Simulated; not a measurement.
# What RbTe3Br (built on the sites of a database entry of RbIO3) distorts into, part 2 of 2

Which phase does RbTe3Br (built on the sites of a database entry of RbIO3) fall into along its unstable mode, and how much energy does it gain?

DFT PBEsol, scalar-relativistic, plane waves, PAW.

So far, highest frequency on the path or at a solved wavevector (cm⁻¹): step 2 (phonons on a q mesh) 141. Also lowest frequency on the path (cm⁻¹): step 2 -106.

The structure was built from a prototype and need not be the compound's stable phase.

## (4) The mode frozen in, largest atomic shift 0.6 Å

The atoms are moved along the unstable eigenvector, the largest shift by 0.6 Å, with the cell fixed.

File input.yaml:

```yaml
crystal:
  lattice:
    - [-5.6606318166, 0.0, 0.0]
    - [0.0, -5.6606318166, -5.6606318166]
    - [0.0, -5.6606318166, 5.6606318166]
  atoms:
    - { symbol: Rb, position: [0.0, 0.5, 0.5] }
    - { symbol: Rb, position: [0.0, 0.0, 0.0] }
    - { symbol: Br, position: [0.5, 0.0, 0.5] }
    - { symbol: Br, position: [0.5, 0.5, 0.0] }
    - { symbol: Te, position: [0.5, 0.3029976175, 0.3029976175] }
    - { symbol: Te, position: [0.5, 0.6970023825, 0.6970023825] }
    - { symbol: Te, position: [1.0, 0.0, 0.5] }
    - { symbol: Te, position: [1.0, 0.5, 0.0] }
    - { symbol: Te, position: [0.5, 0.6970023825, 0.3029976175] }
    - { symbol: Te, position: [0.5, 0.3029976175, 0.6970023825] }
kpoints:
  mp_grid: { grid: [6, 6, 6] }
hamiltonian:
  xc: pbesol
scf:
  occupations: { method: methfessel_paxton, width: 0.2 }
output:
  forces: true
  stress: true
  eigenvalues: true
```

Started as:

```
$ dft run input.yaml --threads 8 --pin off --max-ram 14336MiB --backend cpu --events-out ev --progress --plain --runs-dir out
```

Numbers of over 12 decimals in the logs are rounded to 6 here.

Log:

```text
[...]
Crystal: 10 atoms, lattice volume = 362.764 Å³
Basis set: ecut = 420 eV, 7107 PW (Γ), exchange–correlation on 80×108×108 points (8 copies of the dense FFT grid, shifted against one another)
Bands: 77, of which v1, the nominal top of the filled ones, is band 64 counted from 1 (63 counted from 0)
Symmetry: 16 space group operations
[...]
k-points: 40 of 216
[...]
k-point 0: bands = [... 60 lower, 5.3523, 5.6682, 5.6682, 5.7924, 6.0840, 7.2008, 8.5426, 8.8091, ... 9 higher]
  k-point 1: bands = [... 60 lower, 5.3658, 5.5879, 5.6387, 5.7446, 6.4747, 7.1827, 8.3307, 8.7749, ... 9 higher]
  k-point 2: bands = [... 60 lower, 5.4113, 5.4342, 5.5666, 5.6474, 6.8026, 7.4250, 7.4613, 8.5596, ... 9 higher]
  k-point 39: bands = [... 60 lower, 5.0094, 5.1071, 5.1071, 6.1993, 6.1993, 6.3725, 6.6916, 6.9557, ... 9 higher]
[key lines of the parts left out:]
SCF converged after 8 iterations
Free energy (F): -53316.149315 eV
Fermi energy:    6.276973 eV
P = ⅓ Tr σ = 1.2017 GPa (12.017 kbar)
```

Elapsed: 6.6 s, on 8 threads of Arm Neoverse V2, shared host; peak memory 1.9 GiB.

Numbers from this step:

| Quantity | Value |
| --- | --- |
| pressure | 1.202 GPa |
| energy from the undistorted cell | -126.2 meV/atom |

The energy, extrapolated to zero smearing, is -126.22 meV/atom against the undistorted cell.

The run ends at a pressure of 1.20 GPa, with forces up to 1.2 eV/Å.

## (5) Energy along the mode, all amplitudes (two of the runs are shown above)

An imaginary frequency means negative curvature, so the energy should fall and then rise again as anharmonic terms take over.

Numbers from this step:

| Property | Result |
| --- | --- |
| depth at the lowest point sampled | 126.2 meV/atom |
| largest atomic shift at that point | 0.6 Å |

Table of energy from the parent by largest atomic shift:

| largest atomic shift (Å) | energy from the parent (meV/atom) |
| --- | --- |
| 0.000 | 0 |
| 0.040 | -0.823 |
| 0.080 | -3.18 |
| 0.140 | -8.94 |
| 0.220 | -18.8 |
| 0.320 | -34.7 |
| 0.450 | -64.5 |
| 0.600 | -126 |

Displacement at unit largest shift by atom:

| atom | x (Å) | y (Å) | z (Å) | size |
| --- | --- | --- | --- | --- |
| Rb1 | 0.00 | 0.00 | 0.00 | 0.00 |
| Rb2 | 0.00 | 0.00 | 0.00 | 0.00 |
| Br3 | 0.00 | 0.00 | 0.00 | 0.00 |
| Br4 | 0.00 | 0.00 | 0.00 | 0.00 |
| Te5 | 0.00 | -1.00 | 0.00 | 1.00 |
| Te6 | 0.00 | 1.00 | 0.00 | 1.00 |
| Te7 | 0.00 | 0.00 | 0.00 | 0.00 |
| Te8 | 0.00 | 0.00 | 0.00 | 0.00 |
| Te9 | 0.00 | 0.00 | 1.00 | 1.00 |
| Te10 | 0.00 | 0.00 | -1.00 | 1.00 |

The lowest of the steps tried is the last one, at 0.6 Å, 126 meV/atom below the parent; the bottom of the well need not coincide with a step.

## (6) Relaxing from the distorted cell

Starting from the lowest point found, all atoms and the cell are let go, so that strain and other modes of the same symmetry can join in.

Edit input.yaml of step 4 so:

```diff
@@ -26 +26,10 @@
   eigenvalues: true
+  write_density: true
+  write_potential: true
+  elf: true
+  volumetric_format: npy
+relax:
+  adjacent_minimum: "off"
+  f_tol: 0.002
+  max_steps: 120
+  cell: { stress_tol: 0.03 }
```

Log:

```text
[...]
Crystal: 10 atoms, lattice volume = 362.764 Å³
Basis set: ecut = 420 eV, 7107 PW (Γ), exchange–correlation on 80×108×108 points (8 copies of the dense FFT grid, shifted against one another)
Bands: 77, of which v1, the nominal top of the filled ones, is band 64 counted from 1 (63 counted from 0)
Symmetry: 16 space group operations
[...]
k-points: 40 of 216
[...]
SCF iter   1: F=—  HF=-53316.167177 eV  |F-HF|=—  |Δ(HF+E_count)|=         —  Δρ=3.40e-3  dr2=8.99e-2  ethr=1.77e-3  ⟨swp⟩=8.6  Hψ=13310  notcnv=0
[...]
SCF iter   8: F=-53316.149315 eV  HF=-53316.149315 eV  |F-HF|=9.17e-9  |Δ(HF+E_count)|=   9.49e-8  S|Δr|=    0.00e0  Δρ=1.68e-6  dr2=7.95e-9  ethr=7.81e-11  ⟨swp⟩=17.4  Hψ=25309  notcnv=0
SCF 1 converged in 8 iterations: F = -53316.149315 eV  dr2 = 7.95e-9
[...]
relax step   1: F+E_penalty+E_count = -53316.14931486 eV  Δ(F+E_penalty+E_count) = +0.000e0 eV  max|allowed force component| = 1.226e0 eV/Å  Δτ_max = 0.0000 Å  P = +1.202 GPa  Ω = 362.764 Å³  (8 SCF iters, dr2 threshold 1.00e-7 eV, accepted)
Crystal: 10 atoms, lattice volume = 373.662 Å³
Basis set: ecut = 420 eV, 7355 PW (Γ), exchange–correlation on 80×108×108 points (8 copies of the dense FFT grid, shifted against one another)
[...]
SCF iter   8: F=-53317.242099 eV  HF=-53317.242099 eV  |F-HF|=1.44e-7  |Δ(HF+E_count)|=   2.01e-7  S|Δr|=    0.00e0  Δρ=6.40e-6  dr2=2.24e-7  ethr=7.81e-10  ⟨swp⟩=18.6  Hψ=27936  notcnv=0
SCF 2 converged in 8 iterations: F = -53317.242099 eV  dr2 = 2.24e-7
[...]
relax step   2: F+E_penalty+E_count = -53317.24209898 eV  Δ(F+E_penalty+E_count) = -1.093e0 eV  max|allowed force component| = 1.063e0 eV/Å  Δτ_max = 0.1951 Å  P = +1.606 GPa  Ω = 373.662 Å³  energy of the carried Pulay correction = -1.221e-3 eV  (8 SCF iters, dr2 threshold 1.00e-6 eV, accepted)
Crystal: 10 atoms, lattice volume = 392.667 Å³
Basis set: ecut = 420 eV, 7707 PW (Γ), exchange–correlation on 80×108×108 points (8 copies of the dense FFT grid, shifted against one another)
[...]
SCF iter   8: F=-53317.518273 eV  HF=-53317.518273 eV  |F-HF|=2.39e-7  |Δ(HF+E_count)|=   1.42e-7  S|Δr|=    0.00e0  Δρ=5.17e-6  dr2=3.05e-7  ethr=7.81e-10  ⟨swp⟩=10.5  Hψ=21564  notcnv=0
SCF 3 converged in 8 iterations: F = -53317.518273 eV  dr2 = 3.05e-7
[...]
relax step   3: F+E_penalty+E_count = -53317.51827263 eV  Δ(F+E_penalty+E_count) = -2.762e-1 eV  max|allowed force component| = 1.483e0 eV/Å  Δτ_max = 0.1949 Å  P = +3.079 GPa  Ω = 392.667 Å³  energy of the carried Pulay correction = -3.227e-3 eV  (8 SCF iters, dr2 threshold 1.00e-6 eV, accepted)
[...]
relax step   4: F+E_penalty+E_count = -53317.81203156 eV  Δ(F+E_penalty+E_count) = -2.938e-1 eV  max|allowed force component| = 5.738e-1 eV/Å  Δτ_max = 0.0286 Å  P = -1.078 GPa  Ω = 443.393 Å³  energy of the carried Pulay correction = -7.931e-3 eV  (8 SCF iters, dr2 threshold 1.00e-6 eV, accepted)
[...]
relax step   5: F+E_penalty+E_count = -53317.88862495 eV  Δ(F+E_penalty+E_count) = -7.659e-2 eV  max|allowed force component| = 1.039e-1 eV/Å  Δτ_max = 0.0131 Å  P = -0.200 GPa  Ω = 429.889 Å³  energy of the carried Pulay correction = -6.761e-3 eV  (7 SCF iters, dr2 threshold 1.00e-6 eV, accepted)
[...]
relax step   6: F+E_penalty+E_count = -53317.89131545 eV  Δ(F+E_penalty+E_count) = -2.690e-3 eV  max|allowed force component| = 6.573e-3 eV/Å  Δτ_max = 0.0012 Å  P = -0.009 GPa  Ω = 427.124 Å³  energy of the carried Pulay correction = -6.515e-3 eV  (6 SCF iters, dr2 threshold 6.74e-7 eV, accepted)
[...]
relax step   7: F+E_penalty+E_count = -53317.89133327 eV  Δ(F+E_penalty+E_count) = -1.782e-5 eV  max|allowed force component| = 3.685e-4 eV/Å  Δτ_max = 0.0001 Å  P = +0.000 GPa  Ω = 427.048 Å³  energy of the carried Pulay correction = -6.508e-3 eV  (6 SCF iters, dr2 threshold 2.70e-9 eV, accepted)
Basis set: ecut = 420 eV, 8331 PW (Γ), exchange–correlation on 80×120×120 points (8 copies of the dense FFT grid, shifted against one another)
[...]
SCF iter   8: F=-53317.896861 eV  HF=-53317.896861 eV  |F-HF|=1.46e-11  |Δ(HF+E_count)|=  8.00e-11  S|Δr|=    0.00e0  Δρ=3.59e-8  dr2=1.41e-11  ethr=1.00e-12  ⟨swp⟩=10.2  Hψ=17267  notcnv=0
SCF 8 converged in 8 iterations: F = -53317.896861 eV  dr2 = 1.41e-11
relax step   8: F+E_penalty+E_count = -53317.89686073 eV  Δ(F+E_penalty+E_count) = -5.527e-3 eV  max|allowed force component| = 2.161e-4 eV/Å  Δτ_max = 0.0000 Å  P = -0.002 GPa  Ω = 427.048 Å³  stress off target by 2.02e-3 GPa  SCF on the basis re-selected at this cell (its energy is not comparable with the rows above)  (8 SCF iters)
basis re-selected at this cell: Δ(F+E_penalty+E_count) = -5.527e-3 eV, ΔP = -0.002 GPa vs the last step (what re-selecting the basis moved, of the pressure what is left beyond the Pulay correction that the steps carried, after the strain that the cell walked since its last selection, with what the two solves' SCF thresholds leave and, on support functions, any second-order correction that the steps lacked; it is no measure of the basis error at this ecutwfc). The dense FFT grid was sized anew with the basis: this SCF ran on 40×60×60 points, the steps before it on 40×54×54, so part of this shift can come from that change (see relax.cell in the input reference). [rest of the remark cut]
WARN: The input density's exchange-correlation potential varies sharply where the density is thin. Do not read a vacuum level from v_tot or v_xc, or from such a field of the output density. On a cell that repeats whose density bears no net charge and no dipole along the vacuum's axis use v_es (v_loc + v_h of the components); under efield.dipole_correction with no amplitude use v_es + v_field, which holds any external [...]
SCF converged after 8 iterations
[...]
Free energy (F): -53317.896861 eV
[...]
Internal energy: -53317.890246 eV  (E = F + TS)
E sigma→0 (E₀):  -53317.895207 eV
Entropy (-TS):   -0.006615 eV (-0.661 meV/atom)
Fermi energy:    4.762845 eV
[...]
--- Forces (eV/Å), atoms counted from 1 ---
  atom   1  Rb    -0.00000000    -0.00000000     0.00000000
  atom   2  Rb     0.00000000     0.00000000    -0.00000000
  atom   3  Br    -0.00000000     0.00000000    -0.00000000
  atom   4  Br     0.00000000    -0.00000000    -0.00000000
  atom   5  Te     0.00000000     0.00021607    -0.00000000
  atom   6  Te    -0.00000000    -0.00021607     0.00000000
  atom   7  Te    -0.00000000     0.00000000     0.00000000
  atom   8  Te     0.00000000    -0.00000000    -0.00000000
  atom   9  Te    -0.00000000     0.00000000    -0.00021607
  atom  10  Te     0.00000000    -0.00000000     0.00021607
  max |Σ_I F_I| component: 6.51e-19 eV/Å
--- Stress (GPa, compression-positive) ---
       -0.001545       0.000000       0.000000
        0.000000      -0.002021      -0.000000
        0.000000      -0.000000      -0.002021
  P = ⅓ Tr σ = -0.0019 GPa (-0.019 kbar)
--- Band table (eV; the first three rows and the last of 40) ---
  k-point 0: bands = [... 60 lower, 4.1943, 4.4605, 4.4605, 4.6171, 5.9856, 6.5833, 6.6174, 6.9599, ... 9 higher]
  k-point 1: bands = [... 60 lower, 4.2078, 4.3991, 4.4394, 4.6001, 6.1473, 6.4832, 6.6100, 6.8473, ... 9 higher]
  k-point 2: bands = [... 60 lower, 4.2452, 4.2762, 4.3869, 4.5665, 5.6899, 6.2978, 6.7679, 7.1237, ... 9 higher]
  k-point 39: bands = [... 60 lower, 3.8781, 3.8781, 3.9140, 3.9176, 4.3239, 5.0339, 5.2044, 5.2044, ... 9 higher]
--- Relaxed structure (7 steps of the walk, 7 accepted, 1 SCFs on fresh bases) ---
  F+E_penalty+E_count = -53317.89686073 eV   max|allowed force component| = 2.161e-4 eV/Å   (the final SCF, on the basis selected at the relaxed cell)
  cell:  # Å, volume = 427.0481 Å³
    - [-5.957166, 0, 0]
    - [0, -5.986921, -5.986921]
    - [0, -5.986921, 5.986921]
  atoms:
    - { symbol: Rb, position: [0, 0.5, 0.5] }
    - { symbol: Rb, position: [0, -2.298405282546823e-19, -2.6048593202197313e-19] }
    - { symbol: Br, position: [0.5, 0.0, 0.5] }
    - { symbol: Br, position: [0.5, 0.5, 0.0] }
    - { symbol: Te, position: [0.5, 0.336190, 0.336190] }
    - { symbol: Te, position: [0.5, 0.663810, 0.663810] }
    - { symbol: Te, position: [1.0, 0.0, 0.5] }
    - { symbol: Te, position: [1.0, 0.5, 0.0] }
    - { symbol: Te, position: [0.5, 0.663810, 0.336190] }
    - { symbol: Te, position: [0.5, 0.336190, 0.663810] }
```

It took 74 s on 8 threads; peak memory 2.2 GiB.

Step by step:

| step | energy less that of the first step (eV) | largest force component (eV/Å) | pressure (GPa) | volume (Å³) |
| --- | --- | --- | --- | --- |
| 1 | 0.0000 | 1.2258 | 1.20 | 362.76 |
| 2 | -1.0928 | 1.0627 | 1.61 | 373.66 |
| 3 | -1.3690 | 1.4828 | 3.08 | 392.67 |
| 4 | -1.6627 | 0.5738 | -1.08 | 443.39 |
| 5 | -1.7393 | 0.1039 | -0.20 | 429.89 |
| 6 | -1.7420 | 0.0066 | -0.01 | 427.12 |
| 7 | -1.7420 | 0.0004 | 0.00 | 427.05 |
| 8* | -1.7475 | 0.0002 | 0.00 | 427.05 |

Relaxation steps marked * repeat the geometry before them on a plane-wave basis chosen anew for their cell, so energy and pressure can jump there.

Forces are held to the 16 operations that the run works with; a distortion that breaks them can't arise in this run.

| cell as run | before | after | change |
| --- | --- | --- | --- |
| a (Å) | 5.661 | 5.957 | +5.2 % |
| b (Å) | 8.005 | 8.467 | +5.8 % |
| c (Å) | 8.005 | 8.467 | +5.8 % |
| volume (Å³/atom) | 36.28 | 42.70 | +17.7 % |

The atoms that moved most (Å, as changes of fractional coordinates times the final cell):

| atom | dx | dy | dz | length |
| --- | --- | --- | --- | --- |
| Te6 | 0.000 | 0.397 | 0.000 | 0.397 |
| Te5 | 0.000 | -0.397 | 0.000 | 0.397 |
| Te10 | 0.000 | 0.000 | -0.397 | 0.397 |
| Te9 | 0.000 | 0.000 | 0.397 | 0.397 |

Final coordinates:

```xyz
10
Lattice="-5.9572 0.0000 0.0000 0.0000 -5.9869 -5.9869 0.0000 -5.9869 5.9869" Properties=species:S:1:pos:R:3 pbc="T T T"
Rb    0.0000   -5.9869    0.0000
Rb    0.0000    0.0000    0.0000
Br   -2.9786   -2.9935    2.9935
Br   -2.9786   -2.9935   -2.9935
Te   -2.9786   -4.0255    0.0000
Te   -2.9786   -7.9484    0.0000
Te   -5.9572   -2.9935    2.9935
Te   -5.9572   -2.9935   -2.9935
Te   -2.9786   -5.9869   -1.9614
Te   -2.9786   -5.9869    1.9614
```

Numbers from this step:

| Item | Value |
| --- | --- |
| pressure | -0.001862 GPa |
| volume per atom | 42.70 Å³ |

Valence density in the ac plane at fractional y = 0.500, with atoms of Rb and Br and Te within 0.2 Å of it. It is the smooth field of the valence electrons, not physical close to the nuclei.

Ten steps, logarithmic in the rise over the least value, from '_' (0 e/Å³) to '@' (15 e/Å³), each cell a mean:
```
@@##==::..::--==----==--::..--**%%
**++--......--======--::....::==**
----::..__..::::----::..____..::--
::....______..........________....
______________......______________
____________..........____________
____________..::::::....__________
__________....::::::::..__________
::....____....::::::::..______..::
====::..____....::::....____..--==
++++==::______........____..--==++
++++==::________....______..--++++
++++==::______......______..--++++
++==--..____..........______::==++
--::..____....::::::::..____..::--
..________....::::::::..________..
__________....::::::::..__________
____________....::......__________
______________........____________
....__________........________....
::::....____..::::::....____..::::
++==::......::--====--::....::--==
%%##==::..::--========--....::++##
@@%%++::..::====::--==--::::--**@@
```
Columns run along a (6.0 Å), rows up along c (8.5 Å). Atoms in or near the plane, at fractional coordinates: Rb at (0.00, 0.50), Br at (0.50, 0.00), Te at (0.00, 0.00).

ELF in the ac plane at fractional y = 0.500, with atoms of Rb and Br and Te within 0.2 Å of it. It is the smooth field of the valence electrons, not physical close to the nuclei.

Ten even steps from '0' (0.01) to '9' (0.87), each cell a mean:
```
01443695027853430
34542589889733554
77741268997412677
99730023443101589
87410001111000268
32100123333210012
00001345665420000
21001467776530001
76301356776520147
99720245554310499
69950012222102798
17970001111003894
38960011111002896
99830123443201699
98510356665410279
43101467776520013
00001356766420000
10000234544310001
65200011221100136
98620012221001479
88741146775312688
56642479999623565
13443697358843442
01333793006953420
```
Columns run along a (6.0 Å), rows up along c (8.5 Å). Atoms in or near the plane, at fractional coordinates: Rb at (0.00, 0.50), Br at (0.50, 0.00), Te at (0.00, 0.00).

Electrostatic potential energy in the ac plane at fractional y = 0.500, with atoms of Rb and Br and Te within 0.2 Å of it. With pseudopotentials it is smooth inside the atoms' cores, unlike the true potential.

Ten even steps from '_' (-69 eV) to '@' (9 eV), each cell a mean:
```
@@@@##%%@@@@**..____--%%@@@@##%%@@
%%####@@@@@@%%++----**@@@@@@%%##%%
##%%@@@@@@@@@@%%%%%%@@@@@@@@@@%%##
@@@@@@@@@@@@@@@@@@@@@@@@@@@@@@@@@@
@@@@@@@@@@@@@@@@@@@@@@@@@@@@@@@@@@
@@@@@@@@@@@@@@@@@@@@@@@@@@@@@@@@@@
@@@@@@@@@@@@@@@@@@@@@@@@@@@@@@@@@@
@@@@@@@@@@@@@@@@%%%%@@@@@@@@@@@@@@
%%@@@@@@@@@@@@@@%%%%@@@@@@@@@@@@%%
++##%%@@@@@@@@@@@@@@@@@@@@@@@@%%**
__::**%%@@@@@@@@@@@@@@@@@@@@%%++__
____++%%@@@@@@@@@@@@@@@@@@@@##::__
__..**%%@@@@@@@@@@@@@@@@@@@@%%--__
::++##@@@@@@@@@@@@@@@@@@@@@@%%**--
%%%%@@@@@@@@@@@@%%@@@@@@@@@@@@%%%%
@@@@@@@@@@@@@@@@%%%%@@@@@@@@@@@@@@
@@@@@@@@@@@@@@@@%%%%@@@@@@@@@@@@@@
@@@@@@@@@@@@@@@@@@@@@@@@@@@@@@@@@@
@@@@@@@@@@@@@@@@@@@@@@@@@@@@@@@@@@
@@@@@@@@@@@@@@@@@@@@@@@@@@@@@@@@@@
%%%%@@@@@@@@@@@@@@@@@@@@@@@@@@@@%%
####%%@@@@@@%%##++**%%@@@@@@%%####
@@%%##%%@@@@##--__..==%%@@@@####@@
@@@@##%%@@@@++______::##@@@@##%%@@
```
Columns run along a (6.0 Å; values clipped at the 3rd and 97th percentile), rows up along c (8.5 Å). Atoms in or near the plane, at fractional coordinates: Rb at (0.00, 0.50), Br at (0.50, 0.00), Te at (0.00, 0.00).

The distorted start has space group P4/mmm; the relaxation ends in P4/mmm.

## (7) The phases reached

The phases reached along the modes that were followed are set side by side.

Energies are those of the first relaxation, on the mesh of the frozen mode; space group, volume and gap are those of the last relaxation. Phases, by row:

| mode frozen in | space group | energy from parent (meV/atom) | volume (Å³/atom) | gap on mesh (eV) | lowest zone-centre optical mode (cm⁻¹) | largest shift (Å) |
| --- | --- | --- | --- | --- | --- | --- |
| parent | Pm-3m | 0 | 36.28 | 0 | – | – |
| q = (-0.5, -0.5, -0.5), 106i cm⁻¹ | I4/mmm | -319.3 | 41.79 | 0 | – | 1.023 |
| q = (-0.5, -0.5, -0.5), 106i cm⁻¹ | R-3m | -398 | 48.14 | 0 | – | 1.559 |
| q = (-0.5, -0.5, -0.5), 106i cm⁻¹ | Imma | -506.3 | 36.14 | 0 | – | 2.327 |
| q = (0, -0.5, -0.5), 106i cm⁻¹ | P4/mmm | -301 | 42.7 | 0 | – | 1.032 |

## (8) What came out

| Item | Value |
| --- | --- |
| unstable mode of the parent | q = (0, -0.5, -0.5), 106i cm⁻¹ |
| depth at the lowest point sampled | 126 meV/atom |
| largest atomic shift at that point | 0.6 Å |
| space group reached (within 0.01 Å) | P4/mmm |
| energy gained over the parent (first relaxation, on the mesh of the frozen mode) | 301 meV/atom |
| volume per atom, phase reached | 42.7 Å³ |

**Reading.** Along this mode the structure falls into P4/mmm, 301 meV/atom below the parent. At the parent's cell the well is 126.2 meV/atom deep on the steps tried, with its lowest point at a shift of 0.6 Å. That is the last step tried, so the steps alone don't bracket the bottom of the well. Relaxing atoms and cell changes the gain by +174.75 meV/atom against the lowest step (energies at zero smearing). The modes of the phase reached were not computed on this path. Of the 4 patterns followed to their end from this parent, this one ends 205 meV/atom above the lowest, Imma. Each path keeps the symmetry of its pattern, so a lower phase may lie along a pattern not tried. With no gap, or one that is small against the smearing, the frequencies hang on the k mesh and the smearing, most of all near Kohn anomalies. The volume moved by more than a tenth on the k mesh of the start, so the energy gain is rough. Spin-orbit coupling is left out, which can matter for the heavy elements here. The starting cell was built on a prototype and not taken from a measurement, so the phase need not exist.

[Logs are printed without paths, hosts, clocks, repeated set-up lines and the standing remarks that a program may print on its own settings, such as how far it seeks lower states.]

[Hosts, paths, dates, database ids (printed as entryN), source tags and the programs' standing remarks are cut or masked in the printed files.]
